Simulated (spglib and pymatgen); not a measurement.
The cell below is in an arbitrary setting: basis, origin, orientation and order of atoms are not standard.

```cif
data_Fe2Mn4O12Sb2
_chemical_formula_sum 'Fe2 Mn4 O12 Sb2'
_space_group_name_H-M_alt 'P 1'
_space_group_IT_number 1
_cell_length_a 10.84610
_cell_length_b 7.74469
_cell_length_c 9.47947
_cell_angle_alpha 35.215
_cell_angle_beta 29.360
_cell_angle_gamma 44.679
loop_
_space_group_symop_operation_xyz
  'x, y, z'
loop_
_atom_site_label
_atom_site_type_symbol
_atom_site_fract_x
_atom_site_fract_y
_atom_site_fract_z
_atom_site_occupancy
Fe1 Fe 0.22164 0.11434 0.92261 1
Fe2 Fe 0.72164 0.11434 0.92261 1
Mn1 Mn 0.71061 0.41687 0.38406 1
Mn2 Mn 0.73267 0.81181 0.46116 1
Mn3 Mn 0.23267 0.91097 0.36200 1
Mn4 Mn 0.21061 0.31771 0.48322 1
O1 O 0.03612 0.37472 0.41397 1
O2 O 0.53612 0.98640 0.80229 1
O3 O 0.60316 0.42398 0.98550 1
O4 O 0.84012 0.80470 0.85972 1
O5 O 0.34012 0.91588 0.74854 1
O6 O 0.40716 0.85396 0.43125 1
O7 O 0.03291 0.74587 0.42081 1
O8 O 0.10316 0.31280 0.09668 1
O9 O 0.53291 0.36481 0.80187 1
O10 O 0.41037 0.48281 0.42441 1
O11 O 0.90716 0.24228 0.04293 1
O12 O 0.91037 0.86387 0.04335 1
Sb1 Sb 0.72164 0.61434 0.92261 1
Sb2 Sb 0.22164 0.61434 0.92261 1
```

Task: Determine the space group and list the independent atoms.

Result: Monoclinic, point group 2/m, Pearson symbol mP20; the primitive cell holds 20 atoms. Sites, in one of the equivalent choices of origin:

Space group P2₁/c (No. 14); a = 5.3179 Å, b = 5.4663 Å, c = 9.3679 Å, α = γ = 90.00°, β = 124.24°

```csv
atom,site,symmetry,x,y,z
Mn,4e,1,0.7360,0.4504,0.2470
Fe,2b,-1,0.5000,0.5000,0.5000
Sb,2c,-1,0.0000,0.0000,0.5000
O,4e,1,0.3703,0.6905,0.0590
O,4e,1,0.2517,0.1942,0.0662
O,4e,1,0.1275,0.5556,0.2460
```

Coordinates from mp-1189105 of the Materials Project (computed, not measured). Analysis: spglib and pymatgen, 0.01 Å.
